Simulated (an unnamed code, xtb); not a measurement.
Bonds broken one at a time in the series acetyl-X. Gas-phase values, no solvent. One relaxed conformer stands for each flexible species; it need not be the lowest. Strings in code marks are SMILES.

Quantity: homolytic bond dissociation enthalpy at 298 K (no spin–orbit term), in kcal/mol. The restricted reference of `CC(=O)C=O` is unstable towards unrestricted orbitals. Thermal and zero-point terms are GFN2-xTB rigid-rotor harmonic values (xtb).

Level 1: frozen-core MP2/cc-pVTZ // PBE-D3(BJ)/def2-TZVP (unnamed code)
Level 2: HF/cc-pVTZ // PBE-D3(BJ)/def2-TZVP (unnamed code)

```tsv
species	level 1	level 2
C–C bond of `CC(N)=O`, giving `N[C]=O` and `[CH3]`	89.6	(withheld)
C–C bond of `CC(=O)O` (O–C–O–H torsion 0°), giving `O=[C]O` (O–C–O–H torsion 0°) and `[CH3]`	97.7	69.6
C–S bond of `CC(=O)S` (O–C–S–H torsion 0°), giving `C[C]=O` and `[SH]`	76.5	(withheld)
C–C bond of `CC=O`, giving `[CH3]` and `[CH]=O`	86.2	60.1
C–C bond of `[C-]#[N+]C(C)=O`, giving `[C-]#[N+][C]=O` and `[CH3]`	98.7	(withheld)
C–C bond of `CC(=O)C=O` (O–C–C–O torsion 180°), giving `O=[C]C=O` and `[CH3]`	94.2	60.3
O–C bond of `COC(C)=O` (C–O–C–O torsion 1°), giving `C[C]=O` and `C[O]`	107.9	(withheld)
C–O bond of `CC(=O)O` (O–C–O–H torsion 0°), giving `C[C]=O` and `[OH]`	115.9	75.3
```

### Question
Complete the blanks.

### Answer

- C–C bond of `CC(N)=O`, giving `N[C]=O` and `[CH3]`, level 2: 61.8
- C–S bond of `CC(=O)S` (O–C–S–H torsion 0°), giving `C[C]=O` and `[SH]`, level 2: 43.8
- C–C bond of `[C-]#[N+]C(C)=O`, giving `[C-]#[N+][C]=O` and `[CH3]`, level 2: 68.3
- O–C bond of `COC(C)=O` (C–O–C–O torsion 1°), giving `C[C]=O` and `C[O]`, level 2: 66.5
